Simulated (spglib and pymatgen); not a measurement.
```yaml
crystal:
  lattice:
    - [2.35356, 1.35883, 6.54929]
    - [-2.35356, 1.35883, 6.54929]
    - [0.00000, -2.71765, 6.54929]
  atoms:
    - { symbol: Li, position: [0.50000, 0.50000, 0.50000] }
    - { symbol: Li, position: [0.35475, 0.35475, 0.35475] }
    - { symbol: Li, position: [0.64525, 0.64525, 0.64525] }
    - { symbol: Li, position: [0.21424, 0.21424, 0.21424] }
    - { symbol: Li, position: [0.78576, 0.78576, 0.78576] }
    - { symbol: Sn, position: [0.07338, 0.07338, 0.07338] }
    - { symbol: Sn, position: [0.92662, 0.92662, 0.92662] }
```

**Question.** Give the reciprocal lattice vectors (with 2π) and the volume of the Brillouin zone.

**Answer.** rows in 1/Å:
```
 1.3348   0.7707   0.3198
-1.3348   0.7707   0.3198
 0.0000  -1.5413   0.3198
```

Zone volume 1.974 Å⁻³.

**Question.** Reduce the Γ-centred 11×11×11 Monkhorst–Pack mesh by symmetry and time reversal: how many points are left?

**Answer.** 146 of 1331.

Coordinates from mp-30766 of the Materials Project (computed, not measured). (spglib and pymatgen; tolerance 0.01 Å.)
